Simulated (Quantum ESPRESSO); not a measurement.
```
InK2ScCl6
1.0
    0.00000     5.51180     5.51180
    5.51180     0.00000     5.51180
    5.51180     5.51180     0.00000
K Sc In Cl
2 1 1 6
Direct
  0.75000   0.75000   0.75000
  0.25000   0.25000   0.25000
  0.00000   0.00000   0.00000
  0.50000   0.50000   0.50000
  0.77334   0.22666   0.22666
  0.22666   0.77334   0.77334
  0.22666   0.77334   0.22666
  0.77334   0.22666   0.77334
  0.22666   0.22666   0.77334
  0.77334   0.77334   0.22666
```
The cell comes from the Materials Project (a computed structure). It is K2ScInCl6 in Fm-3m; whether this form has been observed was not checked. Stability against distortions was not tested. The run has no spin polarisation.

A lattice sum over point charges, one formal value an element (K +1, Sc +3, In +1, Cl -1), with no Sternheimer factor, costs far less than a self-consistent run. Taken along the main axis of each site's self-consistent tensor, it gives:

```csv
site,"V along that axis, point charges (a.u.)"
"Cl (atoms 5, 6, 7, 8, 9, 10)",0.049
```

**Question.** How do the values of a PBE PAW density (pw.x of a modified build of Quantum ESPRESSO, JTH datasets) with the all-electron reconstruction of Petrilli and co-workers compare?

**Answer.** 
| site | Vzz, PAW (a.u.) | PAW over point charges |
|---|---|---|
| Cl | 0.622 | 13 |
  Cores are frozen. Against all-electron runs on small test molecules, this scheme's |Vzz| missed by −3 to −9 % on Cl.
